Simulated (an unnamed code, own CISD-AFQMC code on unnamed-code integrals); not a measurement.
H2BS, SMILES `[BH-]S` (excited triplet; H–B–S–H torsion 93°) (charge -1, multiplicity 3). This triplet is an excited state, 0.68 eV above the relaxed singlet at the level composite: frozen-core CCSD(T) with HF/aug-cc-pVQZ and the correlation energy extrapolated as X^-3 from aug-cc-pVTZ and aug-cc-pVQZ, plus CCSDT(Q) minus CCSD(T) in aug-cc-pVDZ // PBE0-D3(BJ)/def2-TZVPD (unnamed code).

Cartesian coordinates (Å):
```xyz
4

B     -0.8356     0.2440     0.3175
S      0.8528     0.5729    -0.3185
H     -1.6724    -0.4294    -0.2382
H      1.6552    -0.3875     0.2392
```
Charge -1, spin multiplicity 3.

Frozen-core energies in aug-cc-pVDZ from the unnamed code at a geometry from PBE0-D3(BJ)/def2-TZVPD; the HF reference has <S^2> = 2.02 and the T1 diagnostic is 0.021.

```json
[
 {"level": "HF", "energy (Ha)": "-423.31941", "difference from CCSDT(Q) (mHa)": "266.15"},
 {"level": "MP2", "energy (Ha)": "-423.54363", "difference from CCSDT(Q) (mHa)": "41.92"},
 {"level": "CCSD", "energy (Ha)": "-423.57463", "difference from CCSDT(Q) (mHa)": "10.92"},
 {"level": "CCSD(T)", "energy (Ha)": "-423.58380", "difference from CCSDT(Q) (mHa)": "1.75"},
 {"level": "CCSDT", "energy (Ha)": "-423.58495", "difference from CCSDT(Q) (mHa)": "0.61"},
 {"level": "phaseless AFQMC, CISD trial (own CISD-AFQMC code on the unnamed code integrals; ±0.21 mHa)", "energy (Ha)": "-423.58513", "difference from CCSDT(Q) (mHa)": "0.42"},
 {"level": "CCSDT(Q)", "energy (Ha)": "-423.58555", "difference from CCSDT(Q) (mHa)": "0.00"}
]
```
